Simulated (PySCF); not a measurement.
Gas-phase reaction: InBr + InH + F2 → 2 InF + HBr

Computed with PySCF and rigid-rotor harmonic-oscillator thermochemistry at 1 bar. † marks an energy on the PBE0/def2-TZVP geometry and frequencies. MP2 and CCSD(T) freeze the core. All species are closed-shell singlets. B3LYP is the form with VWN-RPA correlation. In: scalar-relativistic def2 core potential, no spin-orbit coupling. Br: all electrons, no relativistic terms. InH: computed as isolated molecules; such fragments, hydroxides, amides, oligomers or adducts are transient or little studied in the gas. MP2 isn't extrapolated to the basis-set limit. CCSD(T) isn't extrapolated to the basis-set limit.

| level | ΔH°(298 K), kJ |
|---|---|
| B3LYP/def2-TZVP† | -626 |
| CCSD(T)/def2-SVP† | -596 |
| CCSD(T)/def2-TZVPP† | -622 |
| HF/def2-TZVP† | -638 |
| MP2/def2-SVP† | (withheld) |
| PBE/def2-TZVP† | (withheld) |
| r2SCAN/def2-TZVP† | (withheld) |
| LDA/def2-TZVP† | (withheld) |

Task: Fill in the missing entries.

Result: 
- MP2/def2-SVP†, ΔH°(298 K), kJ: -631
- PBE/def2-TZVP†, ΔH°(298 K), kJ: -608
- r2SCAN/def2-TZVP†, ΔH°(298 K), kJ: -626
- LDA/def2-TZVP†, ΔH°(298 K), kJ: -623
